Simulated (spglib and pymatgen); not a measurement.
## SrNb$_{4}$O$_{6}$: a form to analyse

SrNb$_{4}$O$_{6}$: tetragonal, a = 4.2159 Å, b = 4.2159 Å, c = 16.4125 Å, α = 90.00°, β = 90.00°, γ = 90.00°.

Q: Compute d for (3 1 -1) and (312) and their interplanar angle.

A: d(3 1 -1) = 1.329 Å, d(312) = 1.316 Å, angle between normals 13.9°; both lie in the zone [1 -3 0].

Q: Give the spacings of the planes (123) and (101) and the angle between them.

A: d(123) = 1.783 Å, d(101) = 4.083 Å, angle between normals 60.6°; both lie in the zone [1 1 -1].

Q: Compute d for (331) and (013) and their interplanar angle.

A: d(331) = 0.992 Å, d(013) = 3.339 Å, angle between normals 53.4°; both lie in the zone [8 -9 3].

The structure is the DFT-relaxed one (GGA, GGA+U or r2SCAN) of Materials Project entry mp-617266. (spglib and pymatgen; tolerance 0.01 Å.)
